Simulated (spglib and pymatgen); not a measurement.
Li$_{2}$InP$_{2}$HO$_{8}$ structure problem

```cif
data_H2In2Li4O16P4
_chemical_formula_sum 'Li4 In2 H2 P4 O16'
_space_group_name_H-M_alt 'P21'
_space_group_IT_number 4
_space_group_name_Hall 'P 2yb'
_cell_length_a 4.89262
_cell_length_b 8.36790
_cell_length_c 7.84740
_cell_angle_alpha 90.000
_cell_angle_beta 103.273
_cell_angle_gamma 90.000
loop_
_atom_site_label
_atom_site_type_symbol
_atom_site_symmetry_multiplicity
_atom_site_Wyckoff_symbol
_atom_site_fract_x
_atom_site_fract_y
_atom_site_fract_z
_atom_site_occupancy
Li1 Li 2 a 0.63510 0.13320 0.09410 1
Li2 Li 2 a 0.14290 0.36540 0.58850 1
In1 In 2 a 0.24980 0.00020 0.74470 1
H1 H 2 a 0.20410 0.98630 0.23610 1
P1 P 2 a 0.11550 0.34560 0.98260 1
P2 P 2 a 0.60980 0.15100 0.47460 1
O1 O 2 a 0.24620 0.18660 0.94270 1
O2 O 2 a 0.74680 0.31270 0.44410 1
O3 O 2 a 0.00850 0.92880 0.20220 1
O4 O 2 a 0.48170 0.06960 0.29780 1
O5 O 2 a 0.88390 0.32040 0.08430 1
O6 O 2 a 0.38850 0.18100 0.58610 1
O7 O 2 a 0.34050 0.46330 0.07980 1
O8 O 2 a 0.16160 0.53690 0.42030 1
```

**Question.** List the strongest reflections for Cu Kα radiation (λ = 1.54184 Å).

**Answer.** Simulated powder pattern, Cu Kα, λ = 1.54184 Å (kinematic, ideal powder, no thermal factors, no anomalous dispersion; the 30 strongest lines at most, above 1 %, up to 2θ = 90°):

| 2θ (°) | d (Å) | I/Imax (%) | hkl |
|---|---|---|---|
| 15.71 | 5.641 | 100 | (011) |
| 19.57 | 4.535 | 14 | (-1 0 1) |
| 21.24 | 4.184 | 24 | (020) |
| 21.47 | 4.139 | 33 | (110) |
| 22.30 | 3.987 | 15 | (-1 1 1) |
| 24.19 | 3.679 | 63 | (101) |
| 24.26 | 3.669 | 18 | (021) |
| 28.40 | 3.143 | 19 | (120) |
| 28.46 | 3.136 | 67 | (-1 1 2) |
| 29.04 | 3.075 | 31 | (-1 2 1) |
| 31.72 | 2.821 | 49 | (022) |
| 34.22 | 2.620 | 15 | (031) |
| 35.01 | 2.563 | 19 | (112) |
| 37.36 | 2.407 | 9.0 | (130) |
| 37.78 | 2.381 | 7.7 | (200) |
| 38.46 | 2.340 | 20 | (-2 1 1) |
| 41.99 | 2.152 | 18 | (-1 3 2) |
| 42.16 | 2.144 | 16 | (-1 2 3) |
| 43.70 | 2.071 | 18 | (211) |
| 45.50 | 1.994 | 7.5 | (-2 2 2) |
| 47.89 | 1.900 | 10 | (-1 4 1) |
| 48.35 | 1.883 | 7.3 | (-1 1 4) |
| 49.36 | 1.846 | 20 | (123) |
| 49.69 | 1.835 | 11 | (042) |
| 54.04 | 1.697 | 9.4 | (231) |
| 56.27 | 1.635 | 8.2 | (051) |
| 57.03 | 1.615 | 10 | (-2 3 3) |
| 60.99 | 1.519 | 7.1 | (-3 2 1) |
| 63.41 | 1.467 | 7.2 | (143) |
| 65.54 | 1.424 | 7.3 | (-2 1 5) |

Coordinates from mp-1222810 of the Materials Project (computed, not measured). Analysis: spglib and pymatgen, 0.01 Å.
